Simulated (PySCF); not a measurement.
Gas-phase reaction: Se(CH3)2 + C4H10 (n-butane) ⇌ H2Se + 2 C3H7 (i-propyl)

Method: PySCF energies (xtb for GFN2) plus ideal-gas RRHO corrections (1 bar). S°(298 K) at PBE0/def2-TZVP differs from the NASA 1993 table for C4H10 (n-butane) (-9 J/mol/K); whether the harmonic model or the table's entry is off was not settled. † marks an energy on the PBE0/def2-TZVP geometry and frequencies; other levels use their own. MP2 freezes the core. 6-31G* has spherical d functions here. Open shells (unrestricted): C3H7 (i-propyl) (multiplicity 2); the rest are closed-shell singlets. GFN2 has no spin-polarisation term. Se: all electrons, no relativistic terms. MP2 isn't extrapolated to the basis-set limit; its ΔH°(298 K) is 322.8 kJ in def2-SVP and 357.5 kJ in def2-TZVPP. The harmonic model lacks anharmonicity and excited electronic states, which grow with temperature; levels with a mode under 35 cm⁻¹ are left out. Internal rotation in Se(CH3)2, C4H10 (n-butane), C3H7 (i-propyl) is treated as a harmonic vibration of one conformer, which makes the entropy rough.

```csv
level,"ΔE electronic, kJ","ΔH°(298 K), kJ","ΔS°(298 K), J/K","ΔG°(1800 K), kJ"
GFN2-xTB,442,404,218,8
HF/6-31G*,243,205,201,-164
M06-2X/def2-TZVP†,367,331,207,-46
MP2/def2-SVP†,358,323,207,-55
MP2/def2-TZVPP†,393,357,207,-20
PBE/def2-SVP,335,300,206,-75
PBE0/def2-SVP†,331,295,207,-82
PBE0/def2-TZVP,337,302,207,-76
ωB97X-V/def2-TZVP†,361,325,207,-53
```
ΔH° is lowest at HF/6-31G* and highest at GFN2-xTB. No reference value is set beside these.
